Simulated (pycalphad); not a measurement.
CALPHAD calculation (pycalphad, COST 507 light-alloy database (1999)), 1 atm. These are 1990s assessments: newer ones move some temperatures and phases. Amounts are mole fractions of atoms.

### Question
Give the equilibrium state of Sn-0.1875Zn (wt.%) at 330 K.

### Answer
BCT_A5, fraction 0.999, with 0.11 Zn wt.%; HCP_ZN, fraction 0.001, with >99.99 Zn wt.%.

### Question
Give the equilibrium state of Sn-0.1875Zn (wt.%) at 500 K.

### Answer
BCT_A5, fraction 0.853, with 0.05 Zn wt.%; LIQUID, fraction 0.147, with 1.0 Zn wt.%.

HCP_ZN is hcp (Zn); BCT_A5 is bct (Sn).
